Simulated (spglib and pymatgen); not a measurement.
```cif
data_Ba4Cu4Gd4S12
_chemical_formula_sum 'Ba4 Gd4 Cu4 S12'
_space_group_name_H-M_alt 'Cmcm'
_space_group_IT_number 63
_space_group_name_Hall '-C 2c 2'
_cell_length_a 4.05074
_cell_length_b 13.57676
_cell_length_c 10.37021
_cell_angle_alpha 90.000
_cell_angle_beta 90.000
_cell_angle_gamma 90.000
loop_
_space_group_symop_operation_xyz
  'x, y, z'
  '-x, -y, -z'
  '-x, -y, z+1/2'
  'x, y, -z+1/2'
  'x, -y, -z'
  '-x, y, z'
  '-x, y, -z+1/2'
  'x, -y, z+1/2'
  'x+1/2, y+1/2, z'
  '-x+1/2, -y+1/2, -z'
  '-x+1/2, -y+1/2, z+1/2'
  'x+1/2, y+1/2, -z+1/2'
  'x+1/2, -y+1/2, -z'
  '-x+1/2, y+1/2, z'
  '-x+1/2, y+1/2, -z+1/2'
  'x+1/2, -y+1/2, z+1/2'
loop_
_atom_site_label
_atom_site_type_symbol
_atom_site_symmetry_multiplicity
_atom_site_Wyckoff_symbol
_atom_site_fract_x
_atom_site_fract_y
_atom_site_fract_z
_atom_site_occupancy
Ba1 Ba 4 c 0.00000 0.25582 0.25000 1
Gd1 Gd 4 a 0.00000 0.00000 0.00000 1
Cu1 Cu 4 c 0.00000 0.53378 0.25000 1
S1 S 8 f 0.00000 0.63213 0.06595 1
S2 S 4 c 0.00000 0.06657 0.75000 1
```

Task: Which lines does a powder of this crystal give with Cu Kα radiation (λ = 1.54184 Å)?

Result: Simulated powder pattern, Cu Kα, λ = 1.54184 Å (kinematic, ideal powder, no thermal factors, no anomalous dispersion; the 30 strongest lines at most, above 1 %, up to 2θ = 90°):

| 2θ (°) | d (Å) | I/Imax (%) | hkl |
|---|---|---|---|
| 13.04 | 6.788 | 42 | (020) |
| 21.57 | 4.121 | 93 | (022) |
| 24.49 | 3.635 | 25 | (111) |
| 26.26 | 3.394 | 52 | (040) |
| 28.73 | 3.107 | 67 | (112) |
| 29.60 | 3.018 | 36 | (130) |
| 30.85 | 2.898 | 100 | (131) |
| 34.38 | 2.609 | 76 | (132) |
| 34.60 | 2.593 | 56 | (004) |
| 34.75 | 2.581 | 33 | (113) |
| 39.64 | 2.274 | 28 | (133) |
| 41.90 | 2.156 | 12 | (114) |
| 43.64 | 2.074 | 36 | (062) |
| 43.77 | 2.068 | 50 | (152) |
| 43.95 | 2.060 | 43 | (044) |
| 44.75 | 2.025 | 37 | (200) |
| 50.19 | 1.818 | 21 | (222) |
| 52.62 | 1.739 | 16 | (240) |
| 53.09 | 1.725 | 16 | (171) |
| 53.62 | 1.709 | 23 | (135) |
| 54.81 | 1.675 | 12 | (026)+(081) |
| 57.76 | 1.596 | 25 | (204) |
| 58.45 | 1.579 | 18 | (116) |
| 59.20 | 1.561 | 16 | (173) |
| 64.29 | 1.449 | 22 | (262) |
| 64.52 | 1.444 | 27 | (244) |
| 71.88 | 1.313 | 10.0 | (0 10 2)+(085) |
| 73.35 | 1.291 | 9.9 | (226)+(281) |
| 79.08 | 1.211 | 10 | (048)+(086) |
| 88.79 | 1.102 | 12 | (2 10 2)+(285) |

The structure is the DFT-relaxed one (GGA, GGA+U or r2SCAN) of Materials Project entry mp-1102297. (spglib and pymatgen; tolerance 0.01 Å.)
